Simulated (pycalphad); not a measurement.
**Effect of Li content in Al-Cu-Li-Mg**

All values are pycalphad results on the COST 507 light-alloy database (1999) (1 atm), not direct measurements. These are 1990s assessments: newer ones move some temperatures and phases. The system is extrapolated from its subsystems; higher-order compounds may be missing. Amounts are mole fractions of atoms.

One of these alloys has its liquidus at 845 K, its solidus at 756 K, and holds fcc 0.60, ALCULI_T2 0.21, SPHASE 0.17, TAU 0.02 at 550 K. Which?
A. Al-15.44Cu-2.06Li-5.685Mg (wt.%)
B. Al-15.75Cu-2.805Li-5.8Mg (wt.%)
C. Al-15.14Cu-1.348Li-5.574Mg (wt.%)

A, Al-15.44Cu-2.06Li-5.685Mg (wt.%). The others: Al-15.14Cu-1.348Li-5.574Mg (wt.%), liquidus 854, solidus 770; Al-15.75Cu-2.805Li-5.8Mg (wt.%), liquidus 833, solidus 752

Database names, with the compositions (at.%) that they take in these runs: SPHASE: Al 50 Cu 25 Mg 25; ALCULI_T2: Al 57 Li 32 Cu 11; TAU: Al 49-51 Mg 39 Cu 9-11.
